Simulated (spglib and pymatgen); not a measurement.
Er₂MgSe₄: a form to analyse

```
Er2MgSe4
1.0
    0.00000     5.76993     5.76993
    5.76993     0.00000     5.76993
    5.76993     5.76993     0.00000
Er Mg Se
4 2 8
Cartesian
  7.21241   4.32745   4.32745
  4.32745   4.32745   7.21241
  4.32745   7.21241   4.32745
  7.21241   7.21241   7.21241
  2.88496   2.88496   2.88496
  0.00000   0.00000   0.00000
  4.38653   7.15333   7.15333
  7.27150   7.27150  10.03829
  7.15333   4.38653   7.15333
 10.03829  10.03829  10.03829
  4.38653   4.38653   4.38653
  7.27150  10.03829   7.27150
  7.15333   7.15333   4.38653
 10.03829   7.27150   7.27150
```

### Question
Compute the reciprocal basis b1, b2, b3 (a_i·b_j = 2π δ_ij).

### Answer
rows in 1/Å:
```
-0.5445   0.5445   0.5445
 0.5445  -0.5445   0.5445
 0.5445   0.5445  -0.5445
```

Zone volume 0.6457 Å⁻³.

### Question
Reduce the Γ-centred 7×7×7 Monkhorst–Pack mesh by symmetry and time reversal: how many points are left?

### Answer
20 of 343.

Structure: Materials Project mp-1103561, relaxed with DFT. Analysis: spglib and pymatgen, 0.01 Å.
